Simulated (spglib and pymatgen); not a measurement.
# CuAsPbO₄ in P-1

Space group P-1 (No. 2); a = 4.941 Å, b = 5.939 Å, c = 8.111 Å, α = 78.38°, β = 75.36°, γ = 84.34°

```csv
atom,site,symmetry,x,y,z
Cu,2i,1,0.6267,0.1915,0.0056
As,2i,1,0.4235,0.2009,0.6875
Pb,2i,1,0.0633,0.2897,0.3232
O,2i,1,0.7689,0.0332,0.1894
O,2i,1,0.2246,0.3743,0.5623
O,2i,1,0.5065,0.6307,0.1761
O,2i,1,0.7290,0.0928,0.5653
```

Task: Generate every atomic position in the conventional cell.

Result: 14 atoms, in fractional coordinates:

```json
[
 {"atom": "Cu", "x": "0.3733", "y": "0.8085", "z": "0.9944"},
 {"atom": "Cu", "x": "0.6267", "y": "0.1915", "z": "0.0056"},
 {"atom": "As", "x": "0.4235", "y": "0.2009", "z": "0.6875"},
 {"atom": "As", "x": "0.5765", "y": "0.7991", "z": "0.3125"},
 {"atom": "Pb", "x": "0.0633", "y": "0.2897", "z": "0.3232"},
 {"atom": "Pb", "x": "0.9367", "y": "0.7103", "z": "0.6768"},
 {"atom": "O", "x": "0.2311", "y": "0.9668", "z": "0.8106"},
 {"atom": "O", "x": "0.7689", "y": "0.0332", "z": "0.1894"},
 {"atom": "O", "x": "0.2246", "y": "0.3743", "z": "0.5623"},
 {"atom": "O", "x": "0.7754", "y": "0.6257", "z": "0.4377"},
 {"atom": "O", "x": "0.4935", "y": "0.3693", "z": "0.8239"},
 {"atom": "O", "x": "0.5065", "y": "0.6307", "z": "0.1761"},
 {"atom": "O", "x": "0.2710", "y": "0.9072", "z": "0.4347"},
 {"atom": "O", "x": "0.7290", "y": "0.0928", "z": "0.5653"}
]
```

Coordinates from mp-557871 of the Materials Project (computed, not measured). (spglib and pymatgen; tolerance 0.01 Å.)
